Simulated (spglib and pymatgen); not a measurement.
Li₃Fe₂CoO₆ structure problem

Li3Fe2CoO6: monoclinic, a = 5.0745 Å, b = 8.7913 Å, c = 5.1455 Å, α = 90.00°, β = 109.10°, γ = 90.00°.

Problem. Give the spacings of the planes (1 2 -1) and (1 -2 3) and the angle between them.

Solution. d(1 2 -1) = 3.022 Å, d(1 -2 3) = 1.336 Å, angle between normals 115.6°; both lie in the zone [1 -1 -1].

Problem. Compute d for (-1 2 2) and (-1 3 0) and their interplanar angle.

Solution. d(-1 2 2) = 2.191 Å, d(-1 3 0) = 2.500 Å, angle between normals 59.3°; both lie in the zone [-6 -2 -1].

Problem. Give the spacings of the planes (3 -1 3) and (230) and the angle between them.

Solution. d(3 -1 3) = 0.982 Å, d(230) = 1.856 Å, angle between normals 56.1°; both lie in the zone [-9 6 11].

Coordinates from mp-1222513 of the Materials Project (computed, not measured). By spglib and pymatgen, symprec 0.01 Å.
